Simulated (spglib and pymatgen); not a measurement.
**AgCl in Cmcm**

Space group Cmcm (No. 63); a = 3.742 Å, b = 11.113 Å, c = 3.924 Å, α = β = γ = 90.00°

| atom | site | symmetry | x | y | z |
|---|---|---|---|---|---|
| Ag | 4c | m2m | 0.0000 | 0.3966 | 0.2500 |
| Cl | 4c | m2m | 0.0000 | 0.1345 | 0.2500 |

Question: Generate every atomic position in the conventional cell.

Answer: 8 atoms, in fractional coordinates:

```tsv
atom	x	y	z
Ag	0.0000	0.3966	0.2500
Ag	0.0000	0.6034	0.7500
Ag	0.5000	0.1034	0.7500
Ag	0.5000	0.8966	0.2500
Cl	0.0000	0.1345	0.2500
Cl	0.0000	0.8655	0.7500
Cl	0.5000	0.3655	0.7500
Cl	0.5000	0.6345	0.2500
```

The structure is the DFT-relaxed one (GGA, GGA+U or r2SCAN) of Materials Project entry mp-570858. (spglib and pymatgen; tolerance 0.01 Å.)
